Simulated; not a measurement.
Rows from a G0W0 calculation on SnH2C (chair-type functionalised monolayer) (G0W0 on PBE, plane waves, PAW; PAW set soft_1; 6×6×1 mesh, 659 empty bands, screening to 90 eV, PAW set soft_1 files), in eV. Spin-orbit coupling is left out.

| row | Σx | Σc | Vxc | Z |
| --- | --- | --- | --- | --- |
| A | -17.83 | 1.35 | -15.75 | 0.75 |
| B | -2.05 | -1.54 | -3.96 | 0.87 |
| C | -8.28 | -3.03 | -12.11 | 0.79 |

Question: Which rows are filled states and which are empty ones, and how can one tell?

Filled: A. Empty: B and C. The sign of Σc tells: for a filled state bare exchange, which holds its interaction with itself, lies below Vxc (Σx − Vxc is -2.1 eV or lower here) and screening gives part back as a positive Σc. For an empty state Σx lies above Vxc (+1.9 eV or more) and the Coulomb hole leaves Σc negative.

Measured cost: 8.1 min on 4 threads of Arm Neoverse V1, shared host (G0W0, PBE, SnH2C, 4 atoms, k-mesh 6×6×1, cutoff 420 eV, 659 empty bands, screening cutoff 90 eV, contour deformation).

[Runs of the session that timed out or met a known fault of the program may be left out.]

[Cells called generated may have been cut or substituted from an entry of the Crystallography Open Database or the Materials Project.]

[Hosts, paths, dates, database ids (printed as entryN), source tags and the programs' standing remarks are cut or masked in the printed files.]
